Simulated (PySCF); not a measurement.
Gas-phase reaction: 2 SnF4 + S2 ⇌ 2 SnS + 4 F2

Energies from PySCF, thermal terms from the rigid-rotor harmonic-oscillator model, ideal gas at 1 bar. † marks an energy on the PBE0/def2-TZVP geometry and frequencies; other levels use their own. MP2 and CCSD(T) freeze the core. Open shells (unrestricted): S2 (multiplicity 3); the rest are closed-shell singlets. B3LYP is the form with VWN-RPA correlation. Sn: scalar-relativistic def2 core potential, no spin-orbit coupling. MP2 isn't extrapolated to the basis-set limit; its ΔH°(298 K) is 2272.3 kJ in def2-SVP and 2306.7 kJ in def2-TZVPP. CCSD(T) isn't extrapolated to the basis-set limit; its ΔH°(298 K) is 2097.8 kJ in def2-SVP and 2205.9 kJ in def2-TZVPP. The harmonic model lacks anharmonicity and excited electronic states, which grow with temperature; levels with a mode under 35 cm⁻¹ are left out. Warning, large T1 diagnostic: SnS (CCSD(T)/def2-TZVPP†).

```csv
level,"ΔE electronic, kJ","ΔH°(298 K), kJ","ΔS°(298 K), J/K","ΔG°(1200 K), kJ"
B3LYP/def2-TZVP†,2177,2169,418,1688
CCSD(T)/def2-TZVPP†,2215,2206,418,1725
HF/def2-TZVP†,2478,2469,418,1988
M06-2X/def2-TZVP†,2389,2381,418,1900
MP2/def2-SVP†,2281,2272,418,1791
PBE/def2-SVP,1982,1972,410,1500
PBE/def2-TZVP†,2108,2100,418,1618
PBE0/def2-TZVP,2217,2208,418,1727
r2SCAN/def2-TZVP†,2265,2256,418,1775
LDA/def2-TZVP†,2202,2193,418,1712
ωB97X-V/def2-TZVP†,2290,2281,418,1800
```
ΔH° is lowest at PBE/def2-SVP and highest at HF/def2-TZVP†. No reference value is set beside these.
